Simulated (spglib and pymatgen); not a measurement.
Simulated powder pattern, Co Kα, λ = 1.79026 Å (kinematic, ideal powder, no thermal factors, no anomalous dispersion; the 14 strongest lines at most, above 1 %, up to 2θ = 90°):

| 2θ (°) | I/Imax (%) |
|---|---|
| 24.37 | 11 |
| 40.03 | 50 |
| 40.38 | 26 |
| 46.85 | 100 |
| 47.33 | 27 |
| 47.51 | 50 |
| 47.55 | 46 |
| 49.08 | 36 |
| 49.93 | 36 |
| 77.21 | 11 |
| 78.03 | 23 |
| 78.29 | 12 |
| 78.56 | 11 |
| 86.41 | 39 |

### Question
Which structure gives this pattern?
(A) ZrCrMo, Imma (No. 74), a = 5.1867 Å, b = 5.3139 Å, c = 7.3702 Å, α = β = γ = 90.00°
(B) Zr2Cr3Fe, Amm2 (No. 38), a = 8.1420 Å, b = 5.0879 Å, c = 8.6845 Å, α = β = γ = 90.00°
(C) Zr2CrFe3, Amm2 (No. 38), a = 8.2526 Å, b = 4.9247 Å, c = 8.6676 Å, α = β = γ = 90.00°
(D) HfZrMo4, F-43m (No. 216), a = b = c = 7.5779 Å, α = β = γ = 90.00°

### Answer
A, ZrCrMo, Imma (No. 74), a = 5.1867 Å, b = 5.3139 Å, c = 7.3702 Å, α = β = γ = 90.00°

Other candidates: Zr2CrFe3, DFT-relaxed, Materials Project mp-1215712; HfZrMo4, DFT-relaxed, Materials Project mp-1224193; Zr2Cr3Fe, DFT-relaxed, Materials Project mp-1215757.

Structure: Materials Project mp-1215269, relaxed with DFT. Worked out with spglib and pymatgen to 0.01 Å.
